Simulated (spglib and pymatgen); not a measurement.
# Pr$_{12}$Ni$_{6}$Pb: a form to analyse

An unreduced description of a crystal follows.

```
CELL_PARAMETERS angstrom
     -5.07182    15.21547    -5.07182
     -5.07182     5.07182     5.07182
      0.00000     0.00000    10.14365
ATOMIC_POSITIONS crystal
  Ni 0.04606 0.85226 0.96895
  Ni 0.30754 0.82930 0.61117
  Ni 0.42680 0.47152 0.23043
  Ni 0.80754 0.09078 0.73043
  Ni 0.42680 0.47152 0.46895
  Ni 0.54606 0.11374 0.08821
  Pb 0.92680 0.97152 0.34969
  Pr 0.11325 0.41217 0.03159
  Pr 0.23580 0.66252 0.84514
  Pr 0.04935 0.23097 0.78124
  Pr 0.74035 0.53087 0.66779
  Pr 0.80425 0.71207 0.91814
  Pr 0.74035 0.53087 0.28579
  Pr 0.23580 0.66252 0.47224
  Pr 0.61780 0.28052 0.85424
  Pr 0.43135 0.08497 0.54524
  Pr 0.42225 0.85807 0.15414
  Pr 0.61780 0.28052 0.22714
  Pr 0.11325 0.41217 0.41359
```

Problem. Reduce this cell to its standard setting and name the space group.

Solution. Cubic, point group m-3, Pearson symbol cI38; the primitive cell holds 19 atoms. Sites, in one of the equivalent choices of origin:

Space group Im-3 (No. 204); a = 10.144 Å, b = 10.144 Å, c = 10.144 Å, α = 90.00°, β = 90.00°, γ = 90.00°

```json
[
 {"atom": "Pr", "site": "24g", "symmetry": "m..", "x": "0.0000", "y": "0.3090", "z": "0.1865"},
 {"atom": "Ni", "site": "12e", "symmetry": "mm2..", "x": "0.0000", "y": "0.1193", "z": "0.5000"},
 {"atom": "Pb", "site": "2a", "symmetry": "m-3.", "x": "0.0000", "y": "0.0000", "z": "0.0000"}
]
```

The structure is the DFT-relaxed one (GGA, GGA+U or r2SCAN) of Materials Project entry mp-1210858. Analysis: spglib and pymatgen, 0.01 Å.
